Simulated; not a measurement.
## Decaying states in the gap of NaZnSbS4

Aim: relax a made-up compound, NaZnSbS4, and see how good a tunnel barrier it would be. It is built by putting Sb for P, Na for Li in the LiZnPS4 structure of space group I-4, with the volume rescaled by atomic radii. The parent structure comes from the Materials Project.

Program: an electronic-structure code. Level of theory: PBEsol DFT, plane waves, PAW files, in the first sound run; inputs show where later runs differ. Results are calculated unless marked as measured.

Report form: the programs' logs are mostly left out.

The structure was built from a prototype and need not be the compound's stable phase.

### Step 1. The structure

The structure is tetragonal, space group I-4 (No. 82). Conventional cell: a = 6.153 Å, b = 6.153 Å, c = 9.611 Å, α = 90.00°, β = 90.00°, γ = 90.00°. Nearest to Na lie 4 S at 2.60 Å. Nearest to Zn lie 4 S at 2.50 Å. Sb has 4 S at 2.18 Å nearest. Nearest to S lie 1 Sb at 2.18 Å and 1 Zn at 2.50 Å and 1 Na at 2.60 Å. It derives from LiZnPS4. Sb for P, Na for Li in the LiZnPS4 structure of space group I-4. Farther neighbours and most contacts between anions are not listed.

### Step 2. Relaxing the new crystal

The substituted atoms don't fit the parent's cell, so cell and atoms relax together. A small smearing keeps the run stable in case the gap closes on the way.

input.yaml

```yaml
crystal:
  lattice:
    - [-3.0763630819, 3.0763630819, 4.8054344675]
    - [3.0763630819, -3.0763630819, 4.8054344675]
    - [3.0763630819, 3.0763630819, -4.8054344675]
  atoms:
    - { symbol: Na, position: [0.5, 0.5, 0.0] }
    - { symbol: Zn, position: [0.0, 0.0, 0.0] }
    - { symbol: Sb, position: [0.25, 0.75, 0.5] }
    - { symbol: S, position: [0.926096, 0.857533, 0.513952] }
    - { symbol: S, position: [0.587856, 0.073904, 0.931437] }
    - { symbol: S, position: [0.142467, 0.656419, 0.068563] }
    - { symbol: S, position: [0.343581, 0.412144, 0.486048] }
kpoints:
  mp_grid: { grid: [6, 6, 6] }
scf:
  occupations: { method: gaussian, width: 0.03 }
hamiltonian:
  xc: pbesol
output:
  forces: true
  stress: true
relax:
  f_tol: 0.02
  max_steps: 60
  cell: {}
```

The run is started by

```
dft run input.yaml --threads 2 --pin off --max-ram 4096MiB --backend cpu --events-out ev --progress --plain --runs-dir out
```

Wall time 29 s (2 threads of AMD EPYC 9R45, shared host); peak memory 0.63 GiB.

The steps of the relaxation:

| step | energy less that of the first step (eV) | largest force component (eV/Å) | pressure (GPa) | volume (Å³) |
| --- | --- | --- | --- | --- |
| 1 | 0.0000 | 3.0440 | 7.58 | 181.91 |
| 2 | -1.4962 | 0.3781 | -1.08 | 187.33 |
| 3 | -1.5723 | 0.1512 | -0.16 | 184.18 |
| 4 | -1.5838 | 0.0436 | -0.16 | 183.14 |
| 5 | -1.5906 | 0.0266 | 0.03 | 181.46 |
| 6 | -1.5940 | 0.0440 | 0.13 | 180.97 |
| 7 | -1.5948 | 0.0069 | -0.03 | 181.48 |
| 8* | -1.5951 | 0.0068 | -0.04 | 181.48 |

Relaxation steps marked * repeat the geometry before them on a plane-wave basis chosen anew for their cell, so energy and pressure can jump there.

Forces are held to the 4 operations that the run works with; a distortion that breaks them can't arise in this run.

| conventional cell, symmetrised | before | after | change |
| --- | --- | --- | --- |
| a (Å) | 6.153 | 6.349 | +3.2 % |
| b (Å) | 6.153 | 6.349 | +3.2 % |
| c (Å) | 9.611 | 9.004 | -6.3 % |
| volume (Å³/atom) | 25.99 | 25.93 | -0.2 % |

The atoms that moved most (Å, as changes of fractional coordinates times the final cell):

| atom | dx | dy | dz | length |
| --- | --- | --- | --- | --- |
| S5 | -0.033 | 0.245 | 0.037 | 0.250 |
| S7 | -0.245 | -0.033 | -0.037 | 0.250 |
| S6 | 0.033 | -0.245 | 0.037 | 0.250 |
| S4 | 0.245 | 0.033 | -0.037 | 0.250 |

Numbers from this step:

- free energy: -14707.9052 eV
- Fermi energy: 4.224 eV
- pressure: -0.03504 GPa

The largest force component on a free atom ends at 0.0068 eV/Å.

### Step 3. The bulk crystal and its band edges

The energy window and the wavevectors of the next steps follow from the band edges, so these are searched first, off the mesh as well.

input.yaml

```yaml
crystal:
  lattice:
    - [-3.1746094641, 3.1746094641, 4.501792865]
    - [3.1746094641, -3.1746094641, 4.501792865]
    - [3.1746094641, 3.1746094641, -4.501792865]
  atoms:
    - { symbol: Na, position: [0.5, 0.5, 0.0] }
    - { symbol: Zn, position: [0.0, 0.0, 0.0] }
    - { symbol: Sb, position: [0.25, 0.75, 0.5] }
    - { symbol: S, position: [0.9271856875, 0.8920480001, 0.5576876891] }
    - { symbol: S, position: [0.6305020017, 0.0728143125, 0.9648623126] }
    - { symbol: S, position: [0.1079519999, 0.6656396891, 0.0351376874] }
    - { symbol: S, position: [0.3343603109, 0.3694979983, 0.4423123109] }
kpoints:
  mp_grid: { grid: [6, 6, 6] }
  band_path: { path: [VBM, CBM], npoints: 30 }
scf:
  occupations: { method: fixed }
hamiltonian:
  xc: pbesol
output:
  eigenvalues: true
  write_potential: true
  write_density: true
  volumetric_format: npy
```

It took 8.8 s on 2 threads; peak memory 0.58 GiB.

Numbers from this step:

- free energy: -14707.9054 eV
- Fermi energy: 3.326 eV
- gap on the k-mesh: 1.796 eV
- gap on path: 1.796 eV, by band count; negative where bands overlap
- direct gap on path: 1.796 eV
- edge places on path: 0, 0 1/A along the path

Levels at VBM (eV): -7.93, -5.80, -5.72, -5.72, -5.66, -5.60, -4.05, -4.05, -3.20, -3.09, -2.25, -1.20, -1.20, -1.06, -0.41, -0.41, 0.00, 1.80, 3.34, 4.15, 5.31, 5.31, 6.51, 6.60.

The searched edges give 1.80 eV, as on the mesh.

### Step 4. Decaying states in the gap, plane (110)

This step: PBEsol DFT, plane waves, PAW files; complex bands by layer matching along the plane's normal.

The same crystal is laid in a cell whose first two vectors span the (110) plane (indices of the standard conventional cell, whose axes can be ordered otherwise than in the bulk input). At fixed energy and wavevector in the plane the solver finds all kz, real and complex. A few wavevectors are listed, (0, 0) and (0.5, 0) in units of the plane's reciprocal vectors; the slowest state needn't be among them.

input.yaml

```yaml
crystal:
  lattice:
    - [6.357863595, 0.0, 0.0]
    - [0.017277581, 6.357840119, 0.0]
    - [3.170293007, -3.17892006, 4.489575759]
  atoms:
    - { symbol: Na, position: [0.5, 0.5, 0.0] }
    - { symbol: Zn, position: [0.0, 0.0, 0.0] }
    - { symbol: Sb, position: [0.75, 0.75, 0.5] }
    - { symbol: S, position: [0.3694979983, 0.8920480001, 0.5576876892] }
    - { symbol: S, position: [0.6656396891, 0.0728143125, 0.9648623126] }
    - { symbol: S, position: [0.0728143125, 0.6656396891, 0.0351376874] }
    - { symbol: S, position: [0.8920480001, 0.3694979983, 0.4423123108] }
kpoints:
  mp_grid: { grid: [6, 6, 6] }
scf:
  occupations: { method: fixed }
hamiltonian:
  xc: pbesol
output:
  eigenvalues: true
  transmission:
    leads: [[0, 0]]
    kpoints: [[0.0, 0.0], [0.5, 0.0]]
    e_range: [-1.0, 2.8]
    de: 0.09
```

The job ended after 35 s (2 threads; peak memory 1.4 GiB; 69 s of CPU time).

This step gave:

```
level to which the leads are filled                       : 0.8981 eV from the Fermi level
decay constant at the filling level, zone centre          : 0.2183 Å⁻¹
decay constant at the filling level, slowest listed point : 0.2184 Å⁻¹
```

K parallel (0, 0); values up to 1.5 1/Å, a degenerate pair printed once or twice; energies at which all values exceed this have no row. The Im kz of the slowest decaying states by energy, zero at the highest filled level on the SCF mesh:

| energy (eV) | decay 1 (Å⁻¹) | decay 2 (Å⁻¹) | decay 3 (Å⁻¹) | decay 4 (Å⁻¹) |
| --- | --- | --- | --- | --- |
| -1.00 | 0.0547 | 0.190 | 0.401 | 1.15 |
| -0.73 | 0.0616 | 0.0631 | 0.172 | 0.424 |
| -0.46 | 0.133 | 0.161 | 0.188 | 0.438 |
| -0.19 | 0.134 | 0.274 | 0.282 | 0.300 |
| -0.01 | 0.166 | 0.226 | 0.304 | 0.321 |
| 0.08 | 0.173 | 0.266 | 0.317 | 0.335 |
| 0.35 | 0.212 | 0.342 | 0.344 | 0.352 |
| 0.62 | 0.221 | 0.359 | 0.393 | 0.428 |
| 0.89 | 0.218 | 0.348 | 0.367 | 0.427 |
| 1.16 | 0.204 | 0.323 | 0.380 | 0.453 |
| 1.43 | 0.172 | 0.295 | 0.382 | 0.442 |
| 1.70 | 0.0991 | 0.252 | 0.378 | 0.424 |
| 1.97 | 0.169 | 0.370 | 0.406 | 0.511 |
| 2.24 | 0.358 | 0.385 | 0.541 | 0.667 |
| 2.51 | 0.211 | 0.341 | 0.359 | 0.539 |
| 2.78 | 0.320 | 0.321 | 0.326 | 0.414 |

K parallel (0.5, 0); values up to 1.5 1/Å, a degenerate pair printed once or twice; energies at which all values exceed this have no row. The Im kz of the slowest decaying states by energy, zero at the highest filled level on the SCF mesh:

| energy (eV) | decay 1 (Å⁻¹) | decay 2 (Å⁻¹) | decay 3 (Å⁻¹) | decay 4 (Å⁻¹) |
| --- | --- | --- | --- | --- |
| -1.00 | 0.138 | 0.172 | 0.572 | 0.889 |
| -0.82 | 0.0636 | 0.0891 | 0.155 | 0.174 |
| -0.73 | 0.0582 | 0.0837 | 0.123 | 0.167 |
| -0.55 | 0.114 | 0.134 | 0.142 | 0.622 |
| -0.37 | 0.131 | 0.140 | 0.177 | 0.189 |
| -0.28 | 0.141 | 0.151 | 0.200 | 0.252 |
| -0.10 | 0.211 | 0.291 | 0.337 | 0.574 |
| -0.01 | 0.265 | 0.333 | 0.398 | 0.547 |
| 0.08 | 0.305 | 0.367 | 0.463 | 0.507 |
| 0.17 | 0.339 | 0.397 | 0.462 | 0.525 |
| 0.35 | 0.399 | 0.451 | 0.455 | 0.554 |
| 0.53 | 0.426 | 0.479 | 0.506 | 0.558 |
| 0.62 | 0.420 | 0.488 | 0.535 | 0.544 |
| 0.80 | 0.415 | 0.469 | 0.565 | 0.565 |
| 0.98 | 0.409 | 0.467 | 0.573 | 0.581 |
| 1.16 | 0.399 | 0.468 | 0.577 | 0.590 |
| 1.25 | 0.392 | 0.470 | 0.578 | 0.594 |
| 1.43 | 0.373 | 0.472 | 0.580 | 0.599 |
| 1.61 | 0.345 | 0.474 | 0.581 | 0.602 |
| 1.70 | 0.327 | 0.474 | 0.583 | 0.603 |
| 1.88 | 0.278 | 0.471 | 0.586 | 0.603 |
| 2.06 | 0.186 | 0.463 | 0.589 | 0.599 |
| 2.15 | 0.0454 | 0.457 | 0.589 | 0.595 |
| 2.33 | 0.165 | 0.167 | 0.442 | 0.541 |
| 2.51 | 0.269 | 0.286 | 0.422 | 0.487 |
| 2.60 | 0.297 | 0.331 | 0.411 | 0.451 |
| 2.78 | 0.338 | 0.385 | 0.393 | 0.547 |

At the listed wavevectors the last open channel is at -0.01 eV and the next at +1.88 eV on the grid. At +0.89 eV, the grid energy nearest the filling level (the middle of the gap on the SCF mesh), the slowest state at the listed wavevectors decays with κ = 0.218 Å⁻¹, its amplitude falling by e over 4.6 Å. Through 1 nm of this crystal that state's transmission falls by exp(−2 × 0.218 Å⁻¹ × 10 Å) = 0.013.

### Step 5. Decay over the two-dimensional zone

The listed points could miss the slowest state, so one energy near mid-gap is solved on a mesh of 8×8.

Edit input.yaml of step 4 so:

```diff
@@ -21,6 +21,2 @@
   eigenvalues: true
-  transmission:
-    leads: [[0, 0]]
-    kpoints: [[0.0, 0.0], [0.5, 0.0]]
-    e_range: [-1.0, 2.8]
-    de: 0.09
+  transmission: { leads: [[0, 0]], kmesh: [8, 8], e_range: [0.9, 0.91], de: 0.05 }
```

The job ended after 58 s (2 threads; peak memory 1.4 GiB; 1.9 min of CPU time).

This step gave:

```yaml
least_decay_constant_on_the_mesh: 0.2181 Å⁻¹
```

Slowest decay constant (1/Å; 0 where a channel is open) over k1 and k2. At 0.9000 eV from the Fermi level.

Values, 8 rows by 8 columns:
```
0.433 0.417 0.411 0.401 0.392 0.420 0.406 0.435
0.410 0.411 0.399 0.370 0.348 0.412 0.396 0.406
0.408 0.401 0.370 0.294 0.263 0.380 0.412 0.420
0.412 0.392 0.348 0.263 0.218 0.263 0.348 0.392
0.408 0.420 0.412 0.380 0.263 0.294 0.370 0.401
0.410 0.406 0.396 0.412 0.348 0.370 0.399 0.411
0.433 0.435 0.406 0.420 0.392 0.401 0.411 0.417
0.450 0.433 0.410 0.408 0.412 0.408 0.410 0.433
```
Columns: k1 (b1) from -0.5 to 0.375; rows upwards: k2 (b2) from -0.5 to 0.375.

The least value on the mesh is 0.218 Å⁻¹ at +0.90 eV. At that energy the listed points give about 0.218 Å⁻¹ by interpolation, so the mesh holds no clearly slower state.

### Step 6. Decaying states in the gap, plane (001)

The same for the (001) plane, at (0, 0) and (0.5, 0), to see how the decay depends on direction.

input.yaml

```yaml
crystal:
  lattice:
    - [6.349218928, 0.0, 0.0]
    - [0.0, 6.349218928, 0.0]
    - [3.174609464, 3.174609464, 4.501792865]
  atoms:
    - { symbol: Na, position: [0.5, 0.5, 0.0] }
    - { symbol: Zn, position: [0.0, 0.0, 0.0] }
    - { symbol: Sb, position: [0.25, 0.75, 0.5] }
    - { symbol: S, position: [0.6305020017, 0.6656396891, 0.2615459984] }
    - { symbol: S, position: [0.3343603109, 0.8920480001, 0.7384540016] }
    - { symbol: S, position: [0.9271856875, 0.3694979983, 0.7384540016] }
    - { symbol: S, position: [0.1079519999, 0.0728143125, 0.2615459984] }
kpoints:
  mp_grid: { grid: [6, 6, 6] }
scf:
  occupations: { method: fixed }
hamiltonian:
  xc: pbesol
output:
  eigenvalues: true
  transmission:
    leads: [[0, 0]]
    kpoints: [[0.0, 0.0], [0.5, 0.0]]
    e_range: [-1.0, 2.8]
    de: 0.08
```

Wall time 34 s (2 threads); peak memory 1.4 GiB.

This step gave:

```yaml
decay_constant_at_the_filling_level_zone_centre: 0.2165 Å⁻¹
decay_constant_at_the_filling_level_slowest_listed_point: 0.2165 Å⁻¹
```

K parallel (0, 0); values up to 1.5 1/Å, a degenerate pair printed once or twice; energies at which all values exceed this have no row. Table of Im kz of the slowest decaying states by energy, zero at the highest filled level on the SCF mesh:

| energy (eV) | decay 1 (Å⁻¹) | decay 2 (Å⁻¹) | decay 3 (Å⁻¹) | decay 4 (Å⁻¹) |
| --- | --- | --- | --- | --- |
| -1.00 | 0.109 | 0.138 | 0.155 | 0.373 |
| -0.84 | 0.114 | 0.169 | 0.202 | 0.371 |
| -0.68 | 0.143 | 0.187 | 0.253 | 0.359 |
| -0.52 | 0.288 | 0.322 | 1.15 | 1.22 |
| -0.36 | 0.0948 | 0.149 | 0.314 | 0.350 |
| -0.28 | 0.172 | 0.230 | 0.230 | 0.325 |
| -0.12 | 0.248 | 0.326 | 0.342 | 0.377 |
| -0.04 | 0.273 | 0.349 | 0.362 | 0.385 |
| 0.04 | 0.0658 | 0.293 | 0.355 | 0.391 |
| 0.20 | 0.138 | 0.324 | 0.366 | 0.401 |
| 0.36 | 0.174 | 0.346 | 0.373 | 0.409 |
| 0.52 | 0.196 | 0.362 | 0.379 | 0.414 |
| 0.68 | 0.209 | 0.374 | 0.382 | 0.417 |
| 0.84 | 0.216 | 0.383 | 0.384 | 0.419 |
| 0.92 | 0.217 | 0.385 | 0.386 | 0.419 |
| 1.08 | 0.214 | 0.384 | 0.391 | 0.417 |
| 1.24 | 0.205 | 0.382 | 0.393 | 0.413 |
| 1.40 | 0.187 | 0.379 | 0.394 | 0.407 |
| 1.56 | 0.157 | 0.374 | 0.392 | 0.398 |
| 1.72 | 0.0974 | 0.367 | 0.384 | 0.389 |
| 1.88 | 0.359 | 0.362 | 0.384 | 0.804 |
| 2.04 | 0.265 | 0.348 | 0.378 | 0.380 |
| 2.12 | 0.155 | 0.343 | 0.374 | 0.397 |
| 2.28 | 0.177 | 0.329 | 0.365 | 0.413 |
| 2.44 | 0.252 | 0.313 | 0.353 | 0.421 |
| 2.60 | 0.293 | 0.295 | 0.340 | 0.424 |
| 2.76 | 0.269 | 0.325 | 0.328 | 0.423 |

K parallel (0.5, 0); values up to 1.5 1/Å, a degenerate pair printed once or twice; energies at which all values exceed this have no row. Table of Im kz of the slowest decaying states by energy, zero at the highest filled level on the SCF mesh:

| energy (eV) | decay 1 (Å⁻¹) | decay 2 (Å⁻¹) | decay 3 (Å⁻¹) | decay 4 (Å⁻¹) |
| --- | --- | --- | --- | --- |
| -1.00 | 0.204 | 0.274 | 0.971 | 1.48 |
| -0.84 | 0.107 | 0.256 | 0.296 | 0.945 |
| -0.60 | 0.182 | 0.191 | 0.345 | 0.905 |
| -0.44 | 0.174 | 0.306 | 0.350 | 0.879 |
| -0.28 | 0.144 | 0.162 | 0.376 | 0.853 |
| -0.04 | 0.308 | 0.408 | 0.425 | 0.814 |
| 0.12 | 0.370 | 0.414 | 0.458 | 0.790 |
| 0.28 | 0.413 | 0.425 | 0.476 | 0.767 |
| 0.52 | 0.443 | 0.456 | 0.491 | 0.738 |
| 0.68 | 0.454 | 0.476 | 0.495 | 0.721 |
| 0.92 | 0.473 | 0.488 | 0.496 | 0.702 |
| 1.08 | 0.482 | 0.504 | 0.693 | 1.19 |
| 1.24 | 0.482 | 0.506 | 0.686 | 1.17 |
| 1.48 | 0.478 | 0.503 | 0.680 | 1.13 |
| 1.64 | 0.474 | 0.495 | 0.677 | 1.11 |
| 1.80 | 0.469 | 0.482 | 0.676 | 1.08 |
| 2.04 | 0.443 | 0.458 | 0.676 | 1.04 |
| 2.20 | 0.366 | 0.453 | 0.677 | 1.00 |
| 2.36 | 0.354 | 0.394 | 0.460 | 0.680 |
| 2.60 | 0.363 | 0.462 | 0.467 | 0.688 |
| 2.76 | 0.348 | 0.467 | 0.484 | 0.699 |

At the listed wavevectors the last open channel is at -0.04 eV and the next at +1.80 eV on the grid. At +0.92 eV, the grid energy nearest the filling level (the middle of the gap on the SCF mesh), the slowest state at the listed wavevectors decays with κ = 0.216 Å⁻¹, its amplitude falling by e over 4.6 Å; the first such run, plane (110), gave 0.218 Å⁻¹.

[end of part 1 of 2]

[Logs are printed without paths, hosts, clocks, repeated set-up lines and the standing remarks that a program may print on its own settings, such as how far it seeks lower states.]

[Hosts, paths, dates, database ids (printed as entryN), source tags and the programs' standing remarks are cut or masked in the printed files.]
